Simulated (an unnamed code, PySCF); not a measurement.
System: SiF (charge 0, doublet). 
Geometry from a B3LYP-D3(BJ)/def2-TZVP (unnamed code) optimisation:
SMILES: F[Si]
```xyz
2

Si     0.0000     0.0000    -0.6335
F      0.0000     0.0000     0.9854
```
Charge 0, spin multiplicity 2.


Wanted: enthalpy of formation at 298 K (from the atomisation energy, B3LYP-D3(BJ)/def2-TZVP harmonic zero-point and thermal terms from PySCF, and the atoms' enthalpies of formation in the G2/97 table, which holds older values for B and Si; no spin-orbit terms, and no core term in the frozen-core levels), in eV. Cores are frozen in the correlated levels unless marked. Open shells are spin-unrestricted. Spin-orbit coupling is left out. No relativistic terms. The coupled-cluster limit lacks core correlation, which all-electron functionals hold. CBS marks a two-point X^-3 extrapolation of the correlation energy; Hartree-Fock from the larger set (for Q and 5 zeta extrapolated as (X+1)exp(-9√X)).

| level | program | enthalpy of formation at 298 K (eV) |
|---|---|---|
| HF/aug-cc-pV(D+d)Z | unnamed code | 1.41 |
| HF/def2-SVPD | unnamed code | 1.42 |
| HF/aug-cc-pV(Q+d)Z | unnamed code | 1.18 |
| HF/def2-QZVPP | unnamed code | 1.19 |
| B3LYP-D3(BJ)/def2-TZVPD | unnamed code + dftd3 | -0.64 |
| PBE0-D3(BJ)/def2-TZVPD | unnamed code + dftd3 | -0.51 |
| MP2/cc-pV(D+d)Z | unnamed code | 0.03 |

Estimate the value at CCSD(T)/CBS(cc-pV(Q+d)Z,cc-pV(5+d)Z) as computed with the unnamed code.

-0.68 eV, so MP2/cc-pV(D+d)Z differs from it by 0.71 eV.
